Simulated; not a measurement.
Breaking a bond: CH (cation, charge +1), singlet.

Methods: CASSCF(4,5)/aug-cc-pVQZ; RCCSD = CCSD on RHF/aug-cc-pVQZ, frozen core run with an electronic-structure code.

The active space was taken from AVAS on the full valence shells. The lowest solution found at each distance is kept, so the active orbitals can change their character along the curve. Natural occupation numbers of the active orbitals and the T1 diagnostic of RCCSD:

```csv
R / Å,occupations,T1
0.85,1.99 1.86 0.07 0.07 0.01,0.009
0.93,1.99 1.86 0.07 0.07 0.01,0.009
0.96,1.99 1.86 0.07 0.07 0.01,0.010
1.02,1.99 1.86 0.07 0.07 0.01,0.010
1.06,1.98 1.86 0.07 0.07 0.02,0.010
1.09,1.98 1.86 0.07 0.07 0.02,0.010
1.14,1.98 1.87 0.07 0.07 0.02,0.011
1.16,1.98 1.87 0.07 0.07 0.02,0.011
1.21,1.97 1.87 0.07 0.07 0.03,0.011
1.26,1.97 1.87 0.06 0.06 0.03,0.012
1.35,1.96 1.87 0.06 0.06 0.04,0.013
1.44,1.95 1.87 0.06 0.06 0.06,0.014
1.54,1.94 1.86 0.07 0.06 0.06,0.016
1.71,1.92 1.85 0.11 0.06 0.06,0.021
1.88,1.91 1.81 0.17 0.06 0.06,0.029
2.08,1.91 1.73 0.25 0.05 0.05,0.043
2.31,1.91 1.62 0.37 0.05 0.05,—
2.52,1.91 1.51 0.48 0.05 0.05,—
2.81,1.90 1.37 0.63 0.05 0.05,—
```

A dash means that the run gave no value there, or that the column was ended at a point which the program doubted or which failed a test of continuity chosen for this set; such a test can also cut sound points.

The scan ran from 0.85 to 4.54 Å; beyond the distances shown full CI changes its symmetry label. The T1 diagnostic of CCSD on the restricted reference of RCCSD exceeds 0.045 at 2.31 to 3.98 Å.
